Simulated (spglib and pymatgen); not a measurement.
**PrCuPb: one structure**

The cell below is in an arbitrary setting: basis, origin, orientation and order of atoms are not standard.

```yaml
crystal:
  lattice:
    - [2.52227, 1.56425, 3.53966]
    - [-4.11690, 1.88527, -0.91366]
    - [-1.94483, -8.80866, 2.26445]
  atoms:
    - { symbol: Cu, position: [0.78930, 0.11233, 0.15556] }
    - { symbol: Cu, position: [0.95597, 0.94567, 0.65556] }
    - { symbol: Pb, position: [0.45597, 0.44567, 0.15556] }
    - { symbol: Pb, position: [0.28930, 0.61233, 0.65556] }
    - { symbol: Pr, position: [0.37264, 0.02900, 0.40556] }
    - { symbol: Pr, position: [0.87264, 0.52900, 0.90556] }
```

### Question
Reduce this cell to its standard setting and name the space group.

### Answer
Hexagonal, point group 6/mmm, Pearson symbol hP6; the primitive cell holds 6 atoms. Sites, in one of the equivalent choices of origin:

Space group P6₃/mmc (No. 194); a = b = 4.619 Å, c = 8.072 Å, α = β = 90.00°, γ = 120.00°

```tsv
atom	site	symmetry	x	y	z
Pr	2a	-3m.	0.0000	0.0000	0.0000
Cu	2c	-6m2	0.3333	0.6667	0.2500
Pb	2d	-6m2	0.6667	0.3333	0.2500
```

Coordinates from mp-1018900 of the Materials Project (computed, not measured). By spglib and pymatgen, symprec 0.01 Å.
